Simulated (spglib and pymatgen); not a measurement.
Space group Cmcm (No. 63); a = 3.9918 Å, b = 13.5767 Å, c = 10.1398 Å, α = 90.00°, β = 90.00°, γ = 90.00°

```
atom  site  symmetry       x       y       z
----  ----  --------  ------  ------  ------
Ba      4c       m2m  0.0000  0.2560  0.2500
Er      4a     2/m..  0.0000  0.0000  0.0000
Cu      4c       m2m  0.0000  0.5327  0.2500
S       4c       m2m  0.0000  0.0642  0.7500
S       8f       m..  0.0000  0.6297  0.0617
```

Question: Expand the sites to the full conventional cell.

Answer: 24 atoms, in fractional coordinates:

| atom | x | y | z |
|---|---|---|---|
| Ba | 0.0000 | 0.2560 | 0.2500 |
| Ba | 0.0000 | 0.7440 | 0.7500 |
| Ba | 0.5000 | 0.2440 | 0.7500 |
| Ba | 0.5000 | 0.7560 | 0.2500 |
| Er | 0.0000 | 0.0000 | 0.0000 |
| Er | 0.0000 | 0.0000 | 0.5000 |
| Er | 0.5000 | 0.5000 | 0.0000 |
| Er | 0.5000 | 0.5000 | 0.5000 |
| Cu | 0.0000 | 0.4673 | 0.7500 |
| Cu | 0.0000 | 0.5327 | 0.2500 |
| Cu | 0.5000 | 0.0327 | 0.2500 |
| Cu | 0.5000 | 0.9673 | 0.7500 |
| S | 0.0000 | 0.0642 | 0.7500 |
| S | 0.0000 | 0.9358 | 0.2500 |
| S | 0.5000 | 0.4358 | 0.2500 |
| S | 0.5000 | 0.5642 | 0.7500 |
| S | 0.0000 | 0.3703 | 0.5617 |
| S | 0.0000 | 0.3703 | 0.9383 |
| S | 0.0000 | 0.6297 | 0.0617 |
| S | 0.0000 | 0.6297 | 0.4383 |
| S | 0.5000 | 0.1297 | 0.0617 |
| S | 0.5000 | 0.1297 | 0.4383 |
| S | 0.5000 | 0.8703 | 0.5617 |
| S | 0.5000 | 0.8703 | 0.9383 |

Structure: Materials Project mp-14969, relaxed with DFT. Worked out with spglib and pymatgen to 0.01 Å.
